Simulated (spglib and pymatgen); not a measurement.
**Rb2LiTiF6: a form to analyse**

This cell was written in a non-standard basis with a shifted origin.

```xyz
10
Lattice="0.0000 0.0000 8.3955 -4.1977 -4.1977 0.0000 4.1977 0.0000 -4.1977" Properties=species:S:1:pos:R:3 pbc="T T T"
F     -2.6779    -3.1760     6.1552
F     -2.6779    -3.1760     2.1413
F      1.5198    -1.1691    -0.0494
F      1.5198    -0.9852     4.1483
F     -0.6710    -3.1760     4.1483
F     -0.4871    -3.1760    -0.0494
Li    -2.6779    -3.1760    -0.0494
Rb    -0.5791    -1.0772     6.2471
Rb    -0.5791    -1.0772     2.0494
Ti    -2.6779    -3.1760     4.1483
```

Question: What is the symmetry of this crystal? Give space group, standard cell and sites.

Answer: Cubic, point group m-3m, Pearson symbol cF40; the primitive cell holds 10 atoms. Sites, in one of the equivalent choices of origin:

Space group Fm-3m (No. 225); a = b = c = 8.3955 Å, α = β = γ = 90.00°

```csv
atom,site,symmetry,x,y,z
Rb,8c,-43m,0.2500,0.2500,0.2500
Li,4b,m-3m,0.5000,0.5000,0.5000
Ti,4a,m-3m,0.0000,0.0000,0.0000
F,24e,4m.m,0.0000,0.0000,0.2390
```

Structure: Materials Project mp-1113704, relaxed with DFT. (spglib and pymatgen; tolerance 0.01 Å.)
